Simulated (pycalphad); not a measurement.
Effect of Cu content in Zn-Cu

All values are pycalphad results on the COST 507 light-alloy database (1999) (1 atm), not direct measurements. The data set is of 1999 and partly superseded. Phase fractions are per mole of atoms. Kinetics are ignored, which matters at the lower temperatures.

One of these alloys has its liquidus at 718 K, its solidus at 694 K, and holds hcp (Zn) 0.85, hcp 0.15 at 300 K. Which?
A) Zn-4.7Cu (at.%)
B) Zn-3.53Cu (at.%)
C) Zn-9.4Cu (at.%)
D) Zn-2.35Cu (at.%)
E) Zn-7.05Cu (at.%)

D, Zn-2.35Cu (at.%). The others: Zn-3.53Cu (at.%), liquidus 750, solidus 694; Zn-4.7Cu (at.%), liquidus 776, solidus 694; Zn-7.05Cu (at.%), liquidus 815, solidus 694; Zn-9.4Cu (at.%), liquidus 847, solidus 694

In Cu-Zn the hcp model also describes the ε phase near CuZn₄.
